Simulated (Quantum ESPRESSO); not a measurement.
# Worked example: self-consistent single point of Ag (Fm-3m, 1 atom in the cell) in Quantum ESPRESSO

Method of the run: PBE, SSSP 1.1.2 precision (PBE) pseudopotentials (plane waves; Quantum ESPRESSO 7.5).

Input:

```fortran
&control
    calculation = 'scf'
    prefix = 'run'
    outdir = './work'
    pseudo_dir = './'
    tprnfor = .true.
    tstress = .true.
/
&system
    ibrav = 0
    nat = 1
    ntyp = 1
    ecutwfc = 75
    occupations = 'smearing'
    smearing = 'fd'
    degauss = 0.0073499
/
&electrons
    conv_thr = 1.0d-10
    mixing_beta = 0.5
/
ATOMIC_SPECIES
Ag   107.8682  Ag_ONCV_PBE-1.0.oncvpsp.upf
ATOMIC_POSITIONS angstrom
Ag    0.0000000000    0.0000000000    0.0000000000
K_POINTS automatic
10 10 10  0 0 0
CELL_PARAMETERS angstrom
   0.0000000000     2.0552250000     2.0552250000
   2.0552250000     0.0000000000     2.0552250000
   2.0552250000     2.0552250000     0.0000000000
```

Output (repeated stretches shortened):

```
     Message from routine setup:
     using ibrav=0 with symmetry is DISCOURAGED, use correct ibrav instead
     G-vector sticks info
     --------------------
     sticks:   dense  smooth     PW     G-vecs:    dense   smooth      PW
     Sum         625     625    199                10177    10177    1837

     bravais-lattice index     =            0
     lattice parameter (alat)  =       5.4925  a.u.
     unit-cell volume          =     117.1668 (a.u.)^3
     number of atoms/cell      =            1
     number of atomic types    =            1
     number of electrons       =        19.00
     number of Kohn-Sham states=           14
     kinetic-energy cutoff     =      75.0000  Ry
     charge density cutoff     =     300.0000  Ry
     scf convergence threshold =      1.0E-10
     mixing beta               =       0.5000
     number of iterations used =            8  plain     mixing
     Exchange-correlation= PBE
                           (   1   4   3   4   0   0   0)

     crystal axes: (cart. coord. in units of alat)
               a(1) = (   0.000000   0.707107   0.707107 )
               a(2) = (   0.707107   0.000000   0.707107 )
               a(3) = (   0.707107   0.707107   0.000000 )

     reciprocal axes: (cart. coord. in units 2 pi/alat)
               b(1) = ( -0.707107  0.707107  0.707107 )
               b(2) = (  0.707107 -0.707107  0.707107 )
               b(3) = (  0.707107  0.707107 -0.707107 )

     ./Ag_ONCV_PBE-1.0.oncvpsp.upf
     Pseudo is Norm-conserving, Zval = 19.0
     Using radial grid of 1398 points,  6 beta functions with:

     atomic species   valence    mass     pseudopotential
     Ag               19.00   107.86820     Ag( 1.00)

     48 Sym. Ops., with inversion, found

   Cartesian axes

     site n.     atom                  positions (alat units)
         1        Ag     tau(   1) = (   0.0000000   0.0000000   0.0000000  )

     number of k points=    47  Fermi-Dirac smearing, width (Ry)=  0.0073
                       cart. coord. in units 2pi/alat
        k(    1) = (   0.0000000   0.0000000   0.0000000), wk =   0.0020000
        k(    2) = (   0.0707107   0.0707107  -0.0707107), wk =   0.0160000
        k(    3) = (   0.1414214   0.1414214  -0.1414214), wk =   0.0160000
   [... 44 lines left out ...]

     Dense  grid:    10177 G-vectors     FFT dimensions: (  32,  32,  32)

     Initial potential from superposition of free atoms

     starting charge      18.9997, renormalised to      19.0000

     Self-consistent Calculation

     iteration #  1     ecut=    75.00 Ry     beta= 0.50
     Davidson diagonalization with overlap
     ethr =  1.00E-02,  avg # of iterations =  3.8

     Threshold (ethr) on eigenvalues was too large:
     Diagonalizing with lowered threshold

     Davidson diagonalization with overlap
     ethr =  1.35E-04,  avg # of iterations =  1.4

     total energy              =    -287.32237404 Ry
     estimated scf accuracy    <       0.02530539 Ry

     iteration #  2     ecut=    75.00 Ry     beta= 0.50
     Davidson diagonalization with overlap
     ethr =  1.33E-04,  avg # of iterations =  2.0

     total energy              =    -287.32828755 Ry
     estimated scf accuracy    <       0.00179597 Ry

     iteration #  3     ecut=    75.00 Ry     beta= 0.50
     Davidson diagonalization with overlap
     ethr =  9.45E-06,  avg # of iterations =  1.6

     total energy              =    -287.32847040 Ry
     estimated scf accuracy    <       0.00017703 Ry

   [... 4 blocks of this kind left out ...]

     iteration #  8     ecut=    75.00 Ry     beta= 0.50
     Davidson diagonalization with overlap
     ethr =  2.45E-11,  avg # of iterations =  2.0

     total energy              =    -287.32850650 Ry
     estimated scf accuracy    <          3.4E-09 Ry

     iteration #  9     ecut=    75.00 Ry     beta= 0.50
     Davidson diagonalization with overlap
     ethr =  1.79E-11,  avg # of iterations =  2.0

     End of self-consistent calculation

          k = 0.0000 0.0000 0.0000 (  1243 PWs)   bands (ev):

   -74.4741 -37.8423 -37.8423 -37.8423   9.9480  12.8256  12.8256  12.8256
    13.8271  13.8271  33.8142  37.2140  37.2140  37.2140

          k = 0.0707 0.0707-0.0707 (  1279 PWs)   bands (ev):

   -74.4726 -37.8568 -37.8445 -37.8445  10.2507  12.7645  12.9043  12.9043
    13.8010  13.8010  33.6052  35.1950  37.2663  37.2663

   [... 45 blocks of this kind left out ...]

     the Fermi energy is    17.5041 ev

!    total energy              =    -287.32850651 Ry
     estimated scf accuracy    <          4.7E-12 Ry
     smearing contrib. (-TS)   =      -0.00089720 Ry
     internal energy E=F+TS    =    -287.32760931 Ry

     The total energy is F=E-TS. E is the sum of the following terms:
     one-electron contribution =    -112.73143753 Ry
     hartree contribution      =      65.59376525 Ry
     xc contribution           =     -27.10868474 Ry
     ewald contribution        =    -213.08125228 Ry

     convergence has been achieved in   9 iterations

     Forces acting on atoms (cartesian axes, Ry/au):

     atom    1 type  1   force =     0.00000000    0.00000000    0.00000000

     Total force =     0.000000     Total SCF correction =     0.000000

          total   stress  (Ry/bohr**3)                   (kbar)     P=       27.74
   0.00018856   0.00000000   0.00000000           27.74        0.00        0.00
   0.00000000   0.00018856   0.00000000            0.00       27.74        0.00
   0.00000000   0.00000000   0.00018856            0.00        0.00       27.74

   JOB DONE.
```

The run converged in 9 iterations.

The starting cell has typed, rounded lattice constants, without a prior relaxation at this level. Its lattice was rescaled by up to half a per cent.
